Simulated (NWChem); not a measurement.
# C3H4FNSi; SMILES F[Si@@H]1C=CN=C1

```xyz
10

F     -0.0530    -2.0679     0.5930
Si     0.0097    -0.7898    -0.3968
C      1.3378     0.4556    -0.0272
C      0.6930     1.6099     0.2223
N     -0.7563     1.6769     0.2080
C     -1.3096     0.5437    -0.0519
H     -0.0134    -1.3123    -1.7874
H      2.4195     0.3895    -0.0317
H      1.1737     2.5600     0.4433
H     -2.3989     0.5043    -0.0942
```
Atoms are numbered in this order, from 1.

Results from NWChem. Coordinates come from a B3LYP/6-31G* (spherical d) optimisation. GIAO values for the isolated, static molecule; σ is the absolute isotropic shielding, δ = σ(reference) − σ with the isolated reference molecule computed at the same levels (13C: tetramethylsilane, 19F: trichlorofluoromethane, 1H: tetramethylsilane, 29Si: tetramethylsilane).

### Question
Estimate the computed values for PBE/pcSseg-1. Quantities: δ F1 (ppm); δ Si2 (ppm); δ C4 (ppm); δ C6 (ppm); δ H8 (ppm); δ H9 (ppm); δ H10 (ppm).

### Answer
The δ F1 (ppm) is -245.8, the δ Si2 (ppm) comes out as -2.9 and the δ C4 (ppm) is 168.3. The δ C6 (ppm) comes out as 183.7. The δ H8 (ppm) comes out as 5.38 and the δ H9 (ppm) comes out as 8.10. The δ H10 (ppm) comes out as 8.63.
